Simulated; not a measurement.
Eight cases of bond dissociation energy of first-row species (electronic energies, kcal/mol), geometries: B3LYP-D3(BJ)/def2-TZVP. Functionals by the program in def2-TZVPD; columns hold the difference against the high level (AFQMC by cisd_afqmc): A = CCSD(T)/CBS(cc-pVQZ,cc-pV5Z) + [CCSDT(Q) - CCSD(T)]/cc-pV5Z + [FCI - CCSDT(Q)]/cc-pVDZ + core + X2C; B = CCSD(T)/CBS(cc-pVQZ,cc-pV5Z) + [CCSDT(Q) - CCSD(T)]/cc-pVQZ + [CCSDTQ - CCSDT(Q)]/cc-pVDZ + core + X2C; C = CCSD(T)/CBS(cc-pVQZ,cc-pV5Z) + [CCSDT(Q) - CCSD(T)]/cc-pVTZ + [CCSDTQ - CCSDT(Q)]/cc-pVDZ + core + X2C; D = CCSD(T)/CBS(cc-pVTZ,cc-pVQZ) + [CCSDT(Q) - CCSD(T)]/cc-pVDZ + core + X2C. The cases were drawn at random from those of this class that have a high level and all functionals, leaving out states under which another spin lies or may lie. Left out are anions, K, Ca, elements past Kr, ionisation of Li, Na and Mg, pi-pi* triplets of linear molecules and other triplets made from a closed-shell parent. Runs that doubt their state, and full CI more than 15 mEh from coupled cluster, are set aside; a case stays where another high level and all functionals remain. AFQMC serves as high level only in triple zeta or larger, with a steady walk, a bar under 0.8 kcal/mol and agreement with other high levels or trials where they ran; where none ran, an unstable determinant or (outside 3d species) a high T1 diagnostic also bars it, so strongly correlated cases are thinned. No case was kept or dropped by the size of a functional's miss. Each difference is the functional minus the high level; affinities count positive where energy is released, gaps as the second state minus the first. Radicals and triplets start from unrestricted determinants; spin-orbit coupling is neglected. CBS(X,Y): correlation extrapolated as X^-3, Hartree-Fock from the larger set (Q,5: extrapolated as (X+1)exp(-9√X)). A bracket is a step between two methods taken in the basis named. The functionals are non-relativistic, so their misses hold any scalar relativity. 'core' is core correlation in cc-pwCVTZ, 'X2C' scalar relativity in cc-pVTZ-DK, both at CCSD(T). Full CI freezes restricted core orbitals, also for open shells; the composite that ends in it estimates full CI at the basis-set limit. Where a partner has so few electrons that a lower coupled-cluster level is exact, that level stands in. The UHF reference of BO ([B]=O, doublet) is spin-contaminated (<S^2> up to 0.05 over the pure value in the sets run). The UHF reference of HBN ([B]=N, doublet) is spin-contaminated (<S^2> up to 0.10 over the pure value in the sets run). The UHF reference of C2HO ([CH]=C=O, doublet) is spin-contaminated (<S^2> up to 0.07 over the pure value in the sets run).

| case | level | value | PBE | CAM-B3LYP | wB97M-V |
|---|---|---|---|---|---|
| BOF (SMILES O=BF) → F (doublet) + BO (SMILES [B]=O, doublet) | C | 162.5 | 2.5 | 1.1 | 2.0 |
| HF (fluorane, SMILES F) → F (doublet) + H (doublet) | A | 141.7 | -0.4 | -2.5 | -2.8 |
| C2H7N (ethanamine, SMILES CCN) → C2H5 (SMILES C[CH2], doublet) + NH2 (SMILES [NH2], doublet) | D | 92.5 | -2.0 | -4.6 | -0.2 |
| BNH2 (SMILES B=N) → BNH (SMILES [B]=N, doublet) + H (doublet) | B | 117.0 | -3.2 | 1.3 | 2.4 |
| C2H6O2 (ethane-1,2-diol, SMILES OCCO) → HO (SMILES [OH], doublet) + C2H5O (SMILES [CH2]CO, doublet) | D | 103.1 | -1.4 | -4.6 | -1.1 |
| C2H6O2 (ethane-1,2-diol, SMILES OCCO) → 2 CH3O (SMILES O[CH2], doublet) | D | 91.2 | -7.2 | -7.3 | -1.8 |
| C2H2O (SMILES C=C=O) → C2HO (SMILES [CH]=C=O, doublet) + H (doublet) | D | 112.8 | -4.9 | -1.4 | -0.4 |
| C3H8O2 (SMILES O(COC)C) → CH3O (SMILES [O]C, doublet) + C2H5O (SMILES O(C)[CH2], doublet) | D | 92.6 | -7.9 | -7.9 | -2.9 |

Over these rows, PBE: mean -3.1, mean absolute 3.7, median absolute 2.9, largest -7.9; CAM-B3LYP: mean -3.2, mean absolute 3.8, median absolute 3.5, largest -7.9; wB97M-V: mean -0.6, mean absolute 1.7, median absolute 1.9, largest -2.9 kcal/mol. PBE lies above in 1 and below in 7 of the eight.
